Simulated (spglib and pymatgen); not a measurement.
## Y3Co structure problem

Data:

```cif
data_Co4Y12
_chemical_formula_sum 'Y12 Co4'
_space_group_name_H-M_alt 'P 1'
_space_group_IT_number 1
_cell_length_a 6.99089
_cell_length_b 9.54657
_cell_length_c 6.33467
_cell_angle_alpha 90.000
_cell_angle_beta 90.000
_cell_angle_gamma 90.000
loop_
_space_group_symop_operation_xyz
  'x, y, z'
loop_
_atom_site_label
_atom_site_type_symbol
_atom_site_fract_x
_atom_site_fract_y
_atom_site_fract_z
_atom_site_occupancy
Y1 Y 0.32587 0.06908 0.17863 1
Y2 Y 0.17413 0.93092 0.67863 1
Y3 Y 0.32587 0.43092 0.17863 1
Y4 Y 0.17413 0.56908 0.67863 1
Y5 Y 0.82587 0.43092 0.32137 1
Y6 Y 0.67413 0.56908 0.82137 1
Y7 Y 0.82587 0.06908 0.32137 1
Y8 Y 0.67413 0.93092 0.82137 1
Y9 Y 0.45528 0.25000 0.64047 1
Y10 Y 0.04472 0.75000 0.14047 1
Y11 Y 0.95528 0.25000 0.85953 1
Y12 Y 0.54472 0.75000 0.35953 1
Co1 Co 0.11278 0.25000 0.45549 1
Co2 Co 0.38722 0.75000 0.95549 1
Co3 Co 0.61278 0.25000 0.04451 1
Co4 Co 0.88722 0.75000 0.54451 1
```

### Question
Determine the space group and list the independent atoms.

### Answer
Orthorhombic, point group mmm, Pearson symbol oP16; the primitive cell holds 16 atoms. Sites, in one of the equivalent choices of origin:

Space group Pnma (No. 62); a = 6.9909 Å, b = 9.5466 Å, c = 6.3347 Å, α = 90.00°, β = 90.00°, γ = 90.00°

```json
[
 {"atom": "Y", "site": "8d", "symmetry": "1", "x": "0.3259", "y": "0.0691", "z": "0.1786"},
 {"atom": "Y", "site": "4c", "symmetry": ".m.", "x": "0.0447", "y": "0.7500", "z": "0.1405"},
 {"atom": "Co", "site": "4c", "symmetry": ".m.", "x": "0.1128", "y": "0.2500", "z": "0.4555"}
]
```

The structure is the DFT-relaxed one (GGA, GGA+U or r2SCAN) of Materials Project entry mp-1105598. By spglib and pymatgen, symprec 0.01 Å.
